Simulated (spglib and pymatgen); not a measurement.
```cif
data_Eu2Rh2Si6
_chemical_formula_sum 'Eu2 Si6 Rh2'
_space_group_name_H-M_alt 'I4mm'
_space_group_IT_number 107
_space_group_name_Hall 'I 4 -2'
_cell_length_a 4.21083
_cell_length_b 4.21083
_cell_length_c 9.88496
_cell_angle_alpha 90.000
_cell_angle_beta 90.000
_cell_angle_gamma 90.000
loop_
_atom_site_label
_atom_site_type_symbol
_atom_site_symmetry_multiplicity
_atom_site_Wyckoff_symbol
_atom_site_fract_x
_atom_site_fract_y
_atom_site_fract_z
_atom_site_occupancy
Eu1 Eu 2 a 0.00000 0.00000 0.00260 1
Si1 Si 2 a 0.00000 0.00000 0.41406 1
Si2 Si 4 b 0.00000 0.50000 0.26335 1
Rh1 Rh 2 a 0.00000 0.00000 0.65464 1
```

**Question.** How many optical modes are there at Γ, of which symmetry, and which show in IR and Raman spectra?

**Answer.** Point group 4mm, 5 atoms in the primitive cell, 15 modes. Γ = 4A1 + B1 + 5E. Acoustic: A1 + E. IR active: 3A1 + 4E. Raman active: 3A1 + B1 + 4E. Silent: none. (Labels as in phonopy's character tables, standard setting.)

Structure: Materials Project mp-1068807, relaxed with DFT. Analysis: spglib and pymatgen, 0.01 Å.
